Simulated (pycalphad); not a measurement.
CALPHAD calculation (pycalphad, COST 507 light-alloy database (1999)), 1 atm. These are 1990s assessments: newer ones move some temperatures and phases. Amounts are mole fractions of atoms.

Alloy Ti-12.9Fe (at.%). At 1670 K the liquid holds 13.6 and the bcc solid 6.28 at.% Fe; the final invariant liquid holds 28.8 at.%.

### Question
Use the Scheil equation x_L = x₀ f_L^(k−1) with a constant partition coefficient to estimate the liquid left at the invariant point, and compare with a stepwise Scheil-Gulliver run on the full database.

### Answer
k = 0.46, so f_L = (28.8/12.9)^(1/(k − 1)) ≈ 0.22. The stepwise run (steps of 4 K), in which k changes along the path, leaves 0.11 at 1349 K.
